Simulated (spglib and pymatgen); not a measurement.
```cif
data_B24Ni84Ta8
_chemical_formula_sum 'Ta8 Ni84 B24'
_space_group_name_H-M_alt 'Fm-3m'
_space_group_IT_number 225
_space_group_name_Hall '-F 4 2 3'
_cell_length_a 10.42349
_cell_length_b 10.42349
_cell_length_c 10.42349
_cell_angle_alpha 90.000
_cell_angle_beta 90.000
_cell_angle_gamma 90.000
loop_
_atom_site_label
_atom_site_type_symbol
_atom_site_symmetry_multiplicity
_atom_site_Wyckoff_symbol
_atom_site_fract_x
_atom_site_fract_y
_atom_site_fract_z
_atom_site_occupancy
Ta1 Ta 8 c 0.25000 0.25000 0.25000 1
Ni1 Ni 4 a 0.00000 0.00000 0.00000 1
Ni2 Ni 32 f 0.38425 0.38425 0.38425 1
Ni3 Ni 48 h 0.00000 0.17033 0.17033 1
B1 B 24 e 0.00000 0.00000 0.26801 1
```

**Question.** List the strongest reflections for Cu Kα radiation (λ = 1.54184 Å).

**Answer.** Simulated powder pattern, Cu Kα, λ = 1.54184 Å (kinematic, ideal powder, no thermal factors, no anomalous dispersion; the 30 strongest lines at most, above 1 %, up to 2θ = 90°):

| 2θ (°) | I/Imax (%) | hkl |
|---|---|---|
| 17.01 | 28 | (200) |
| 24.15 | 20 | (220) |
| 28.40 | 1.3 | (311) |
| 29.69 | 2.5 | (222) |
| 38.63 | 80 | (420) |
| 42.49 | 77 | (422) |
| 45.20 | 100 | (333)+(511) |
| 49.46 | 42 | (440) |
| 51.90 | 26 | (531) |
| 52.69 | 3.2 | (600)+(442) |
| 55.78 | 14 | (620) |
| 58.02 | 2.2 | (533) |
| 58.76 | 24 | (622) |
| 67.21 | 7.6 | (642) |
| 72.55 | 7.5 | (800) |
| 75.16 | 23 | (644)+(820) |
| 77.74 | 42 | (660)+(822) |
| 79.66 | 12 | (751)+(555) |
| 80.30 | 4.4 | (662) |
| 84.72 | 6.5 | (911)+(753) |
| 85.35 | 1.4 | (842) |
| 87.86 | 4.6 | (664) |
| 89.75 | 3.3 | (931) |

Structure: Materials Project mp-1192512, relaxed with DFT. (spglib and pymatgen; tolerance 0.01 Å.)
